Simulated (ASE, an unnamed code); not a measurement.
One thermal frame of Al (fcc), cell Al108, begun in the crystal structure [in the CHGNet run: it stayed crystalline; mean temperature 296 K (target 300 K); density 2.54 g/cm³, volume +6 % from the start crystal's], 300 K, computed in the unnamed code (plane waves, PAW) at several levels on the same positions and k-sampling (one point, (1/4, 1/4, 1/4)); no spin polarisation or spin-orbit coupling.

Warnings of the PBEsol run: pseudo functional mismatch. Warnings of the LDA run: pseudo functional mismatch. 

The frame comes from MD with CHGNet (ASE). The base level is PBE (cutoff 420 eV), whose static pressure on this k-sampling is -1.7 GPa. On the run's last frame a denser k-mesh moved the forces by 0.035 eV/Å rms, the static pressure by 0.08 GPa and the free energy by -4 meV/atom, which is about how far such values are converged. CHGNet's forces on these frames are only 0.55 times the DFT ones, so the atoms are displaced more than DFT's own dynamics would at this temperature. That check is the base level's. Differences between levels on one k-sampling err less than the absolute values. Cutoffs of the other levels: 500 eV for r2SCAN, the files' default (420 eV for most) otherwise. Volume per atom 17.65 Å³.

```tsv
level	static pressure less the base's (GPa)	rms force change from the base (eV/Å)	cost
PBE	0	0	(base)
r2SCAN	…	0.03	about 4 core-minutes (a rough figure)
PBEsol	…	0.01	very roughly 70 core-seconds
LDA	…	0.05	very roughly 70 core-seconds
```

**Question.** Complete the blanks.

**Answer.** 
- r2SCAN, static pressure less the base's (GPa): -2.8
- PBEsol, static pressure less the base's (GPa): -1.4
- LDA, static pressure less the base's (GPa): -2.8

The unnamed code is a first-principles code.
